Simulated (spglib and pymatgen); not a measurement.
## HoGeIr in Pnma

Space group Pnma (No. 62); a = 6.8312 Å, b = 4.2736 Å, c = 7.5636 Å, α = 90.00°, β = 90.00°, γ = 90.00°

| atom | site | symmetry | x | y | z |
|---|---|---|---|---|---|
| Ho | 4c | .m. | 0.0043 | 0.2500 | 0.3076 |
| Ge | 4c | .m. | 0.2082 | 0.7500 | 0.1110 |
| Ir | 4c | .m. | 0.1597 | 0.2500 | 0.9350 |

Q: Expand the sites to the full conventional cell.

A: 12 atoms, in fractional coordinates:

| atom | x | y | z |
|---|---|---|---|
| Ho | 0.0043 | 0.2500 | 0.3076 |
| Ho | 0.4957 | 0.7500 | 0.8076 |
| Ho | 0.5043 | 0.2500 | 0.1924 |
| Ho | 0.9957 | 0.7500 | 0.6924 |
| Ge | 0.2082 | 0.7500 | 0.1110 |
| Ge | 0.2918 | 0.2500 | 0.6110 |
| Ge | 0.7082 | 0.7500 | 0.3890 |
| Ge | 0.7918 | 0.2500 | 0.8890 |
| Ir | 0.1597 | 0.2500 | 0.9350 |
| Ir | 0.3403 | 0.7500 | 0.4350 |
| Ir | 0.6597 | 0.2500 | 0.5650 |
| Ir | 0.8403 | 0.7500 | 0.0650 |

The structure is the DFT-relaxed one (GGA, GGA+U or r2SCAN) of Materials Project entry mp-21073. Worked out with spglib and pymatgen to 0.01 Å.
